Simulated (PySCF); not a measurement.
Orbital gap (eV) of eight silicon and germanium compounds: PBE beside ωB97X, computed with PySCF for isolated molecules in the bases named; differences from unrounded values. The eight are the first of their class met in an unordered collection, after screening for sound electronic states; none was chosen by its value. Each molecule has one DFT geometry for both levels.

| molecule | basis | ωB97X |
|---|---|---|
| C₃H₈GeSi, SMILES C#C[CH2][GeH2][SiH3] | def2-TZVP | 11.72 |
| C2H10GeSi, SMILES C[SiH](C)[GeH3] | def2-TZVP | 12.37 |
| CH7ClFNSi2, SMILES Cl[Si@](N[SiH3])(C)F | def2-TZVP | 12.54 |
| F₃GeHO, SMILES [OH][Ge]([F])([F])[F] | def2-TZVP | 14.18 |
| C₃H₇FOSi, SMILES C[SiH2][C@@H](F)C=O | def2-TZVP | 11.27 |
| CH8O3Si2, SMILES CO[Si@@H](O)[SiH2]O | def2-TZVP | 11.78 |
| Cl₂H₄Si₂, SMILES [SiH3][SiH](Cl)Cl | def2-TZVP | 12.05 |
| difluoromethyl(methyl)silane (C2H6F2Si), SMILES C(F)(F)[SiH2]C | def2-TZVP | 13.36 |

### Question
Estimate the PBE values and say how PBE differs from ωB97X over the set. (Estimate from the structure and the level; the computed values follow.)

### Answer

| molecule | PBE | difference |
|---|---|---|
| C₃H₈GeSi, SMILES C#C[CH2][GeH2][SiH3] | 5.50 | -6.22 |
| C2H10GeSi, SMILES C[SiH](C)[GeH3] | 6.34 | -6.04 |
| CH7ClFNSi2, SMILES Cl[Si@](N[SiH3])(C)F | 5.89 | -6.65 |
| F₃GeHO, SMILES [OH][Ge]([F])([F])[F] | 6.38 | -7.80 |
| C₃H₇FOSi, SMILES C[SiH2][C@@H](F)C=O | 3.79 | -7.48 |
| CH8O3Si2, SMILES CO[Si@@H](O)[SiH2]O | 5.30 | -6.48 |
| Cl₂H₄Si₂, SMILES [SiH3][SiH](Cl)Cl | 5.61 | -6.44 |
| difluoromethyl(methyl)silane (C2H6F2Si), SMILES C(F)(F)[SiH2]C | 6.59 | -6.77 |
PBE lies below ωB97X in 8 and above it in 0 of the eight; the mean signed difference is -6.74 and the largest -7.80 eV.
